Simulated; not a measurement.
The crystal is MoSi2N4/MoSi2N4 (MoSi2N4 type multilayer).

The cell holds 14 atoms: 2 Mo, 8 N and 4 Si. Its edges and angles: a = 2.879 Å, b = 2.879 Å, c = 56.400 Å, α = 90.0°, β = 90.0°, γ = 120.0°. It derives from Mo1N4Si2. Regions: layer 1 (MoSi2N4), 7 atoms (1 Mo, 4 N and 2 Si); layer 2 (MoSi2N4), 7 atoms (1 Mo, 4 N and 2 Si). Vacuum lies along c.

```xyz
14
Lattice="2.8792 0.0000 0.0000 -1.4396 2.4935 0.0000 0.0000 0.0000 56.4000" Properties=species:S:1:pos:R:3
Mo    0.0000    0.0000   23.3918
N     0.0000    1.6623   24.6243
N     0.0000    1.6623   22.1583
Si    0.0000    1.6623   26.3578
Si    0.0000    1.6623   20.4231
N     1.4396    0.8312   26.8584
N     1.4396    0.8312   19.9120
Mo    0.0000    0.0000   33.0082
N     1.4396    0.8312   34.2417
N     1.4396    0.8312   31.7757
Si    1.4396    0.8312   35.9769
Si    1.4396    0.8312   30.0422
N     0.0000    1.6623   36.4880
N     0.0000    1.6623   29.5416
```

The structure was relaxed with PBEsol-D3(BJ). In the band run's own cell and settings the largest force is 0.09 eV/Å. The runs that relaxed it are not among those shown.

Gaps computed with an electronic-structure code without a self-energy: PBEsol 1.68 eV and HSE06 2.25 eV.

Question: Estimate the G0W0@PBEsol gap with 9×9×1 mesh, 481 empty bands, screening to 65 eV, PAW set soft_1 files.

About 2.47 eV: on its mesh the run moves the gap from 1.68 eV by +0.79 eV. Among the scalar-relativistic levels given, HSE06 is nearest (−0.22 eV). Bands and cutoff are finite, so the gap is not at the basis limit. The miss can reach some tenths of an eV and take either sign; the mesh is an error of its own. The mesh in the plane is coarse for a sheet; gap and any exciton binding can still move on denser ones. The many-body steps are scalar-relativistic: spin-orbit coupling is not in them.

Wall times in the study that this comes from, which may hold more runs than are used here (Si2MoN4, 14 atoms, k-mesh 9×9×1, cutoff 420 eV), all on 1 × NVIDIA H100 80GB HBM3 (shared by up to 6 runs) with 2 threads of AMD EPYC 7R13 (Zen 3), shared host:

| run | level | empty bands | screening cutoff | frequencies | wall time |
| --- | --- | --- | --- | --- | --- |
| SCF and bands | PBEsol | – | – | – | 11 s |
| G0W0 | PBEsol | 481 | 65 eV | contour deformation | 2 min |
| SCF and bands | HSE06 | – | – | – | 81 s |

[Paths, hosts, dates, memory and timing lines, banners, echoed tables and standing remarks are left out of the program output.]

[Logs are printed without paths, hosts, clocks, repeated set-up lines and the standing remarks that a program may print on its own settings, such as how far it seeks lower states.]

[Runs of the session that timed out or met a known fault of the program may be left out.]

[Cells called generated may have been cut or substituted from an entry of the Crystallography Open Database or the Materials Project.]

[Hosts, paths, dates, database ids (printed as entryN), source tags and the programs' standing remarks are cut or masked in the printed files.]
